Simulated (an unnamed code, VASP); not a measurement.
# SnTe2 in two plane-wave programs, part 2 of 2

Wanted: the spread between two codes on one cell, functional and k mesh. The cell is taken from a series of runs on this material, whose earlier steps may have relaxed, scaled, displaced or heated it; both programs get it as it stands.

VASP 6.6.1 and the unnamed code.

So far: The structure; VASP: zone-centre phonons, PBE, pair 1.

### Step 3. The unnamed code: zone-centre phonons, PBE, pair 1

Level of this step: the unnamed code beside VASP: Kohn-Sham DFT, plane waves, PBE (unnamed code).

The unnamed code runs on its PAW soft_1 files.

The same cell, functional, mesh and smearing now go to the unnamed code, which takes its cutoff from its data sets.

Input file input.yaml:

```yaml
crystal:
  lattice:
    - [3.7261387978, 0.0, 0.0]
    - [-1.8630693989, 3.2269308569, 0.0]
    - [0.0, 0.0, 32.41096548]
  atoms:
    - { symbol: Sn, position: [0.3333333333, 0.6666666667, 0.3085375537] }
    - { symbol: Te, position: [0.6666666667, 0.3333333333, 0.3757860952] }
    - { symbol: Te, position: [0.6666666667, 0.3333333333, 0.2412890122] }
  periodic: [true, true, false]
kpoints:
  mp_grid: { grid: [12, 12, 1] }
hamiltonian:
  xc: pbe
  pseudopotentials: { kind: paw, paw: { folder: soft_1 } }
scf:
  occupations: { method: methfessel_paxton, width: 0.2 }
output:
  eigenvalues: true
phonons:
  method: dfpt
```

Started as:

```console
> dft run input.yaml --threads 4 --pin off --max-ram 16384MiB --backend cpu --events-out ev --progress --plain --runs-dir out
```

Numbers of over 12 decimals in the logs are rounded to 6 here.

What it wrote:

```text
Warning: crystal.symmetry: narrowed to the stabiliser of the run's FFT grids — unitary ops 12 → 6. A phonons.method: dfpt run fills in the rows of the dynamical matrix that it does not solve by its symmetry operations, which is exact only for operations that map its FFT grids onto themselves: filled in by any other, the frequencies could depend on the order in which like atoms are typed, or, by more than the grids' own error, on where the crystal sits among the grids' points. Excluded: 6 operations. The run can therefore solve more perturbations, solve them on more k-points, or both, and cost more. [rest of the remark cut]
Engine: dft, aarch64-unknown-linux-gnu
Pseudopotentials: kind: paw
Pseudopotential: Sn, paw, valence charge 14, recommended cutoff 420 eV (normal), soft_1/Sn.paw
Pseudopotential: Te, paw, valence charge 16, recommended cutoff 420 eV (normal), soft_1/Te.paw
Functional definition: PBE
  parameter kappa = 0.804
  parameter beta = 0.066725
  exchange = pbe_x(kappa = kappa, mu = beta*pi^2/3)
  correlation = pbe_c(beta = beta)
Crystal: 3 atoms, lattice volume = 389.709 Å³
Basis set: ecut = 420 eV, 7681 PW (Γ), exchange–correlation on 50×50×450 points (8 copies of the dense FFT grid, shifted against one another)
Bands: 28, of which v1, the nominal top of the filled ones, is band 23 counted from 1 (22 counted from 0)
Symmetry: 12 space group operations
k-points: 43 of 144 (irreducible under 2 space group operations, time reversal used)
Non-local potential: Sn, projectors of the file, l = 0: 2, l = 1: 2, l = 2: 2, l = 3: 1
Non-local potential: Te, projectors of the file, l = 0: 2, l = 1: 2, l = 2: 2, l = 3: 1
PAW form: soft (Blöchl's): semilocal exchange-correlation on the pseudo side does not see the compensation charge
PAW one-centre angular grid: Sn, 590 points (default); XC on 64 Gauss nodes
PAW one-centre angular grid: Te, 590 points (default); XC on 64 Gauss nodes
Initial density: superposition of atomic densities (neutral atoms: chi_scale 0, normalization atom)
Initial wavefunctions: pseudopotential atomic-orbital guess
Functional: x = pbe(κ = 0.804, μ = 0.219515), c = pbe(β = 0.066725)
iter 1 solved again at ethr=4.48e-4 eV; its pass at ethr=3.10e-3 eV (dr2=2.06e-1 eV) is discarded
SCF iter   1: F=—  HF=-19984.101731 eV  |F-HF|=—  |Δ(HF+E_count)|=         —  Δρ=5.97e-3  dr2=2.16e-1  ethr=4.48e-4  ⟨swp⟩=1.9  Hψ=10220  notcnv=0
preconditioner: auto → LDOS  [insulator: Δε(μ)=0.172 eV  Ē_g=8.148 eV  σ=0.200 eV  W_gap=0.52  n_scr=18 (ndim 8)  ℏωp=7.5 eV  f_vac=0.732  D(μ)=1.51/eV (n_scr^D=8)  ε∞_Penn≈1.9  β→1.0]
SCF iter   2: F=—  HF=-19984.061167 eV  |F-HF|=—  |Δ(HF+E_count)|=   4.06e-2  S|Δr|=    0.00e0  Δρ=2.68e-3  dr2=4.25e-2  ethr=4.48e-4  ⟨swp⟩=4.2  Hψ=3199  notcnv=0
SCF iter   3: F=—  HF=-19984.052445 eV  |F-HF|=—  |Δ(HF+E_count)|=   8.72e-3  S|Δr|=    0.00e0  Δρ=1.17e-3  dr2=9.84e-3  ethr=9.23e-5  ⟨swp⟩=2.7  Hψ=2611  notcnv=0  defer=3
SCF iter   4: F=—  HF=-19984.049966 eV  |F-HF|=—  |Δ(HF+E_count)|=   2.48e-3  S|Δr|=    0.00e0  Δρ=2.77e-4  dr2=3.00e-4  ethr=2.14e-5  ⟨swp⟩=4.0  Hψ=2667  notcnv=0  defer=3
SCF iter   5: F=—  HF=-19984.049904 eV  |F-HF|=—  |Δ(HF+E_count)|=   6.23e-5  S|Δr|=    0.00e0  Δρ=6.54e-5  dr2=4.94e-5  ethr=6.53e-7  ⟨swp⟩=3.9  Hψ=2916  notcnv=0  defer=3
SCF iter   6: F=—  HF=-19984.049906 eV  |F-HF|=—  |Δ(HF+E_count)|=   2.52e-6  S|Δr|=    0.00e0  Δρ=1.34e-5  dr2=8.65e-7  ethr=1.07e-7  ⟨swp⟩=2.7  Hψ=1647  notcnv=0  defer=3
SCF iter   7: F=—  HF=-19984.049898 eV  |F-HF|=—  |Δ(HF+E_count)|=   8.86e-6  S|Δr|=    0.00e0  Δρ=6.13e-6  dr2=1.33e-7  ethr=1.88e-9  ⟨swp⟩=3.5  Hψ=2628  notcnv=0  defer=3
SCF iter   8: F=—  HF=-19984.049898 eV  |F-HF|=—  |Δ(HF+E_count)|=   1.79e-8  S|Δr|=    0.00e0  Δρ=1.55e-6  dr2=8.93e-9  ethr=2.89e-10  ⟨swp⟩=3.0  Hψ=2446  notcnv=0  defer=3
SCF iter   9: F=—  HF=-19984.049898 eV  |F-HF|=—  |Δ(HF+E_count)|=   1.75e-9  S|Δr|=    0.00e0  Δρ=1.52e-7  dr2=7.33e-11  ethr=1.94e-11  ⟨swp⟩=3.2  Hψ=2191  notcnv=0  defer=3
SCF iter  10: F=—  HF=-19984.049898 eV  |F-HF|=—  |Δ(HF+E_count)|=   1.40e-9  S|Δr|=    0.00e0  Δρ=6.95e-8  dr2=1.38e-11  ethr=1.00e-12  ⟨swp⟩=16.7  Hψ=9873  notcnv=0
SCF iter  11: F=-19984.049898 eV  HF=-19984.049898 eV  |F-HF|=3.27e-11  |Δ(HF+E_count)|=  9.09e-11  S|Δr|=    0.00e0  Δρ=2.89e-8  dr2=3.06e-12  ethr=1.00e-12  ⟨swp⟩=7.6  Hψ=6136  notcnv=0
SCF 1 converged in 11 iterations: F = -19984.049898 eV  dr2 = 3.06e-12
  greatest PAW one-centre occupation: 0.998 electrons in one spin orbital (limit 2), on the Te atom at site 2 (counted from 0), in its partial waves of l = 2
DFPT response loops at Γ: preconditioner auto → none (partly filled bands, converged f_vac=0.736); β = 0.50; Broyden in place of MSR1
SCF converged after 11 iterations
Stability not checked: this state was not tested for a lower state beside it, because cold or Methfessel-Paxton smearing, or corrected tetrahedra, fill the levels in a way that the test cannot read (fill_not_monotonic; see scf.lower_state_search)
Free energy (F): -19984.049898 eV
Harris-Foulkes:  -19984.049898 eV  (|F-HF|=3.27e-11)
Internal energy: -19984.050494 eV  (E = F + TS)
E sigma→0 (E₀):  -19984.050047 eV
Entropy (-TS):   0.000596 eV (0.199 meV/atom)
Fermi energy:    -4.858714 eV
--- Per-component energies (eV) ---
  E_band       = -1247.102623
  E_kinetic    = 509.987475
  E_local      = -98596.281576  (includes V_loc(G=0)·N_el)
  E_nonlocal   = 275.129700
  E_hartree    = 48978.457312
  E_xc         = -370.084624
  E_vxc        = -282.907754  (∫ρ·V_xc dr)
  E_paw        = -13708.693936  (= ΣΔE_a)
  E_vpaw       = -1109.945490  (= ΣTr[D̂ρ^β])
  E_aug_tail   = 0.000466  (compensation charges beyond the density's cutoff)
  E_ewald      = 42927.434689
  E_smearing   = 0.000596  (= −TS)
  E_closure    = -0.000000  (closes the sum)
  Σ components = -19984.049898   (vs F -19984.049898, Δ=0.00e0)
--- Band table (eV; the first three rows and the last of 43) ---
  k-point 0: bands = [... 19 lower, -4.4247, -4.0154, -4.0154, -3.5783, -3.5783, -0.9629 (-0.9633°), -0.4657, -0.4657, ... 1 higher]
  k-point 1: bands = [... 19 lower, -5.0703, -4.2128, -4.2100, -3.9244, -3.6961, -1.0155 (-1.0155°), -0.7568 (-0.7574°), -0.3835, ... 1 higher]
  k-point 2: bands = [... 19 lower, -6.3136, -5.4502, -4.6547, -3.9891, -3.9227, -1.9395, -0.4357 (-0.4364°), -0.3261, ... 1 higher]
  k-point 42: bands = [... 19 lower, -8.2110, -8.0757, -6.7023, -5.9435, -5.2137, -3.3633, -1.2282, -1.0082, ... 1 higher]
  ° read free of the cell's end (the report's vacuum.weakly_bound_levels)
--- Phonons (Γ-DFPT): 6 representative perturbations + reference, on 43 of 144 k-points (Σ response iterations 23) ---
  ASR residual: 2.439e-4 → 0.000e0 eV/Å²; symmetrization residual: 6.742e-5 eV/Å²
  The last average, over the group as it would stand without the narrowing to the FFT grids, took up to 1.296e-5 eV/Å² of the zone centre's force constants
  ASR residual per site (eV/Å²): 2.44e-4 2.94e-5 5.44e-5
  Γ frequencies (cm⁻¹): 0.00 0.00 0.00 56.43 56.43 87.25 87.25 100.59 114.51
  non-analytic LO–TO correction: not included (Born effective charges unavailable; polar crystals: no LO–TO splitting at Γ)
```

Wall time 99 s (4 threads of Arm Neoverse V1, shared host); peak memory 1.8 GiB.

In the SCF lines HF is the Harris–Foulkes energy and dr2 the Hartree energy of the density residual, in eV; the loop may stop once dr2 is under the threshold and the program's other checks hold. Hψ counts applications of the Hamiltonian.

### Step 4. Side by side

Known differences besides the potentials themselves: the unnamed code cuts the interaction across the vacuum, VASP repeats the sheet without a dipole correction; the data sets hold 46 valence electrons in the unnamed code (on its PAW soft_1 files) and 26 in VASP; the cutoff is 420 eV in the unnamed code and 500 eV in VASP. Total energies have different zeros and are not compared.

Both answers:

```csv
quantity,unnamed code,VASP,difference
optical mode 1 to 2 (cm⁻¹),56.4,56.5,-0.13 %
optical mode 3 to 4 (cm⁻¹),87.2,87.6,-0.35 %
optical mode 5 (cm⁻¹),100.6,100.9,-0.35 %
optical mode 6 (cm⁻¹),114.5,115.6,-0.90 %
```

Modes are paired by rising frequency, not by their patterns, so a pair may set unlike modes beside each other; they are those without the splitting of longitudinal modes. Where the cell holds vacuum, a pressure given here is an average over it and none of the material.

### Step 5. The unnamed code: zone-centre phonons, PBE, pair 2

Second derivatives magnify differences that forces hide, and they need a tight electronic threshold.

The cell is taken from a series of runs on this material, whose earlier steps may have relaxed, scaled, displaced or heated it; both programs get it as it stands.

input.yaml, the sections that differ from step 3:

```yaml
crystal:
  lattice:
    - [3.6881169733, 0.0, 0.0]
    - [-1.8440584867, 3.2927865887, 0.0]
    - [0.0, 0.0, 32.41096548]
  atoms:
    - { symbol: Sn, position: [0.3373996529, 0.6747993058, 0.3085375537] }
    - { symbol: Te, position: [0.6646335069, 0.3292670138, 0.3755134395] }
    - { symbol: Te, position: [0.6646335069, 0.3292670138, 0.2415616678] }
  periodic: [true, true, false]
# kpoints, hamiltonian, scf, output, phonons: as in step 3
```

What it wrote:

```text
[...]
Crystal: 3 atoms, lattice volume = 393.605 Å³
Basis set: ecut = 420 eV, 7733 PW (Γ), exchange–correlation on 54×54×450 points (8 copies of the dense FFT grid, shifted against one another)
Bands: 28, of which v1, the nominal top of the filled ones, is band 23 counted from 1 (22 counted from 0)
Symmetry: 4 space group operations
[...]
k-point 42: bands = [... 19 lower, -8.2116, -8.1381, -6.6888, -5.9060, -5.2260, -3.3745, -1.2286, -1.0386, ... 1 higher]
  ° read free of the cell's end (the report's vacuum.weakly_bound_levels)
[...]
ASR residual: 1.725e-4 → 0.000e0 eV/Å²; symmetrization residual: 8.259e-5 eV/Å²
[...]
ASR residual per site (eV/Å²): 1.72e-4 5.00e-5 4.32e-5
  Γ frequencies (cm⁻¹): 0.00 0.00 0.00 54.44 56.62 85.79 87.14 101.57 113.36
[...]
[key lines of the parts left out:]
SCF converged after 10 iterations
Free energy (F): -19984.059698 eV
Fermi energy:    -4.910109 eV
```

The job ended after 2.4 min (4 threads of Arm Neoverse V1, shared host; peak memory 1.9 GiB).

### Step 6. VASP: zone-centre phonons, PBE, pair 2

The same cell, functional, mesh and smearing now go to VASP, with its own data sets.

Input file INCAR:

```
SYSTEM = SnTe2
PREC = Accurate
ENCUT = 500
EDIFF = 1E-08
NELM = 120
ISMEAR = 1
SIGMA = 0.2
LREAL = .FALSE.
ALGO = Normal
GGA = PE
NBANDS = 19
LORBIT = 11
LWAVE = .FALSE.
LCHARG = .FALSE.
ISIF = 2
IBRION = 8
LASPH = .TRUE.
GGA_COMPAT = .FALSE.
NELMDL = -8
KPAR = 2
```

Input file POSCAR:

```
SnTe2
1.0
    3.6881169733      0.0000000000      0.0000000000
   -1.8440584867      3.2927865887      0.0000000000
    0.0000000000      0.0000000000     32.4109654800
Sn Te
1 2
Direct
    0.3373996529      0.6747993058      0.3085375537
    0.6646335069      0.3292670138      0.3755134396
    0.6646335069      0.3292670138      0.2415616678
```

Input file KPOINTS:

```
Automatic mesh
0
Gamma
12 12 1
0 0 0
```

Potentials, in the order of the species: Sn_d and Te (PBE family, release 64).

Started as:

```console
> mpirun -np 2 vasp_std
```

What it wrote:

```text
[... set-up lines as in an earlier step ...]
 entering main loop
       N       E                     dE             d eps       ncg     rms          rms(c)
DAV:   1     0.158661143062E+03    0.15866E+03   -0.99484E+03  1954   0.978E+02
DAV:   2     0.516381323462E+01   -0.15350E+03   -0.14933E+03  2154   0.206E+02
DAV:   3    -0.933711320005E+01   -0.14501E+02   -0.14433E+02  2090   0.768E+01
DAV:   4    -0.983265091010E+01   -0.49554E+00   -0.49426E+00  2424   0.158E+01
[...]
DAV:  25    -0.979059284067E+01   -0.23646E-06    0.47791E-10  1676   0.112E-04    0.570E-05
DAV:  26    -0.979059308739E+01   -0.24672E-06   -0.60366E-10  1462   0.106E-04    0.915E-05
DAV:  27    -0.979059309625E+01   -0.88576E-08    0.12767E-09  1468   0.283E-05
   1 F= -.97905931E+01 E0= -.97919810E+01  d E =0.416375E-02
 Linear response reoptimize wavefunctions to high precision
DAV:   1    -0.979059313340E+01   -0.37155E-07    0.11716E-09  1378   0.392E-05
DAV:   2    -0.979059313339E+01    0.90949E-11    0.13009E-09  1357   0.131E-05
[...]
RMM:   9    -0.398364053913E-01    0.67374E-07   -0.12861E-08  3579   0.157E-04    0.326E-05
RMM:  10    -0.398364209545E-01   -0.15563E-07    0.26761E-08  3517   0.533E-05    0.116E-05
RMM:  11    -0.398364140052E-01    0.69493E-08    0.24771E-08  3429   0.218E-05    0.446E-06
 first order change of Fermi-energy   0.28371E-01
 force on displaced ion       2 direction 2 :   0.000  -1.330   0.037
 Linear response progress:
  Degree of freedom:   6/  6
       N       E                     dE             d eps       ncg     rms          rms(c)
RMM:   1    -0.799248495503E-01   -0.79925E-01    0.63205E-02  3572   0.100E+00
RMM:   2    -0.795788137388E-01    0.34604E-03   -0.31709E-03  3114   0.261E-01    0.852E-02
RMM:   3    -0.795904252850E-01   -0.11612E-04   -0.21334E-04  3248   0.765E-02    0.510E-02
RMM:   4    -0.796496257853E-01   -0.59201E-04   -0.64658E-05  3076   0.378E-02    0.352E-02
[...]
RMM:  15    -0.795773830797E-01   -0.25497E-07    0.30494E-08  3376   0.323E-05    0.709E-06
RMM:  16    -0.795773947495E-01   -0.11670E-07   -0.33113E-08  3261   0.235E-05    0.244E-06
RMM:  17    -0.795774023160E-01   -0.75664E-08   -0.15368E-08  3013   0.157E-05    0.223E-06
 first order change of Fermi-energy   0.48284E+00
 force on displaced ion       2 direction 3 :  -0.000   0.035  -3.399
 Linear response finished
```

Parts of OUTCAR (step 6):

```text
  Total        0.6201336      0.7665879      0.0067652     -0.0000000      0.0000000      0.0000000
  in kB        2.5242689      3.1204146      0.0275381     -0.0000000      0.0000000      0.0000000
  external PRESSURE =       1.8907405 kB  Pullay stress =       0.0000000 kB

 POSITION                                       TOTAL-FORCE (eV/Angst)
 -----------------------------------------------------------------------------------
     -0.00000      2.22197     10.00000        -0.000000      0.000438      0.000000
      1.84406      1.08421     12.17075         0.000000     -0.000219      0.004777
      1.84406      1.08421      7.82925         0.000000     -0.000219     -0.004777
 -----------------------------------------------------------------------------------
    total drift:                               -0.000000      0.000517      0.000075

[... 2 further parts left out ...]
```

### Step 7. Differences

What differs besides the data sets and the points named for the pairs above, as far as they apply: the data sets hold 46 valence electrons in the unnamed code (on its PAW soft_1 files) and 26 in VASP. Total energies have different zeros and are not compared.

Both answers:

```csv
quantity,unnamed code,VASP,difference
optical mode 1 (cm⁻¹),54.4,54.5,-0.14 %
optical mode 2 (cm⁻¹),56.6,56.8,-0.30 %
optical mode 3 (cm⁻¹),85.8,85.5,+0.31 %
optical mode 4 (cm⁻¹),87.1,87.2,-0.04 %
optical mode 5 (cm⁻¹),101.6,102.1,-0.56 %
optical mode 6 (cm⁻¹),113.4,113.8,-0.41 %
```

Modes are paired by rising frequency, not by their patterns, so a pair may set unlike modes beside each other; they are those without the splitting of longitudinal modes. Where the cell holds vacuum, a pressure given here is an average over it and none of the material.

### Step 8. Outcome

```json
{
  "r.m.s. difference of the optical zone-centre modes, each program's sorted by frequency (zone-centre phonons, PBE, pair 1)": "0.48 cm⁻¹",
  "difference in optical mode 6 (zone-centre phonons, PBE, pair 1)": "-0.9 %",
  "r.m.s. difference of the optical zone-centre modes, each program's sorted by frequency (zone-centre phonons, PBE, pair 2)": "0.33 cm⁻¹",
  "difference in optical mode 5 (zone-centre phonons, PBE, pair 2)": "-0.6 %"
}
```

**Reading.** The r.m.s. difference of the optical zone-centre modes, each program's sorted by frequency is 0.48 cm⁻¹ (zone-centre phonons, PBE, pair 1). The data sets hold unlike numbers of valence electrons (46 in the unnamed code and 26 in VASP), so part of the differences may come from the potentials. Among the rows given in per cent, the largest difference of the zone-centre phonons, PBE, pair 1 pair is in optical mode 6, -0.9 %. Among the rows given in per cent, the largest difference of the zone-centre phonons, PBE, pair 2 pair is in optical mode 5, -0.6 %. How closely two codes agree says nothing of how well the functional describes the real material.

[Lines on the potential files, build, host, timing and source positions are cut from VASP's logs without a mark.]

[Logs are printed without paths, hosts, clocks, repeated set-up lines and the standing remarks that a program may print on its own settings, such as how far it seeks lower states.]

[Hosts, paths, dates, database ids (printed as entryN), source tags and the programs' standing remarks are cut or masked in the printed files.]

[VASP runs that did not converge can be left out without a line of their own.]
